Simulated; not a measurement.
**Converging the k-point mesh: a (111) slab of Ni (cut from a parent of space group no. 225; 5 atoms in the cell)**

```
Ni
1.0
    2.48155     0.00000     0.00000
    1.24077     2.14908     0.00000
    0.00000     0.00000    22.10469
Ni
5
Direct
  0.00000   0.00000   0.31667
  0.33333   0.33333   0.40834
  0.66667   0.66667   0.50000
  0.00000   0.00000   0.59166
  0.33333   0.33333   0.68332
```
Moments meant for the start (each program seeds them in its own way; μB, in the order of the atoms Ni Ni Ni Ni Ni): 2.0 2.0 2.0 2.0 2.0.

Method of the run: PBE (plane waves, PAW).

Base settings: basis.ecutwfc = 420 eV; kpoints.mp_grid.grid = 14 14 1; hamiltonian.xc = pbe; hamiltonian.pseudopotentials = {kind: paw} (the program's default PAW files); magnetization.spin_polarized = true; scf.occupations.method = gaussian; scf.occupations.width = 0.1 eV.

Only quantities that move along the ladder and can be compared are tabulated.

The magnetic state is not the same in all runs (site moments differ, or a search went on to a lower state), so steps between rows are not convergence errors alone.

These are the values that this program gave, and no reference: magnetic slabs can end in a higher state.

The count of work is k-points × plane waves × bands × iterations; it is no time. Core times come from one kind of shared machine, to one figure; runs under 30 s give none.

The starting cell has typed, rounded lattice constants, without a prior relaxation at this level. The slab is cut from that crystal, and its faces are unrelaxed. Its lattice was rescaled by up to half a per cent. The magnetic order is the one reached from the typed start; others were not searched systematically.

| kpoints.mp_grid.grid | free energy less the last step's (meV/atom) | largest difference of a force vector from the last step's (eV/Å) | net moment (μB/atom) | count of work / last | core time / last (rough) |
|---|---|---|---|---|---|
| 3 3 1 | 95.34 | 0.285 | 1.022 | 0.022 | – |
| 4 4 1 | -50.69 | 0.151 | 0.576 | 0.031 | – |
| 5 5 1 | 42.01 | 0.004 | 0.844 | 0.036 | – |
| 6 6 1 | -13.41 | 0.025 | 0.723 | 0.048 | – |
| 7 7 1 | 3.84 | 0.046 | 0.667 | 0.054 | – |
| 8 8 1 | 2.22 | 0.029 | 0.662 | 0.073 | – |
| 9 9 1 | 1.87 | 0.007 | 0.626 | 0.076 | – |
| 11 11 1 | 2.09 | 0.024 | 0.668 | 0.10 | – |
| 13 13 1 | -0.99 | 0.006 | 0.627 | 0.13 | 0.1 |
| 14 14 1 | 1.65 | 0.012 | 0.678 | 0.16 | 0.2 |
| 15 15 1 | -1.30 | 0.012 | 0.678 | 0.17 | 0.2 |
| 18 18 1 | -0.32 | 0.004 | 0.657 | 0.25 | 0.3 |
| 21 21 1 | 0.28 | 0.007 | 0.650 | 0.33 | 0.3 |
| 24 24 1 | 0.68 | 0.002 | 0.672 | 0.41 | 0.4 |
| 28 28 1 | -0.11 | 0.004 | 0.665 | 0.54 | 0.5 |
| 33 33 1 | 0.11 | 0.002 | 0.670 | 0.73 | 0.7 |
| 39 39 1 | 0.00 | 0.000 | 0.671 | 1.0 | 1 |

Coarsest kpoints.mp_grid.grid that holds the net moment within 0.01 μB/atom of the last step, with all finer ones: 24 24 1, at 0.41 of the last step's count of work and about 0.4 of the last step's time; the step before is off by 0.021 μB/atom.

Coarsest kpoints.mp_grid.grid that holds the free energy within 5 meV/atom of the last step, with all finer ones: 7 7 1, at 0.054 of the last step's count of work; the step before is off by 13 meV/atom.

Coarsest kpoints.mp_grid.grid that holds the forces within 0.01 eV/Å of the last step, with all finer ones: 18 18 1, at 0.25 of the last step's count of work and about 0.3 of the last step's time; the step before is off by 0.012 eV/Å.

Keys are those of the program.
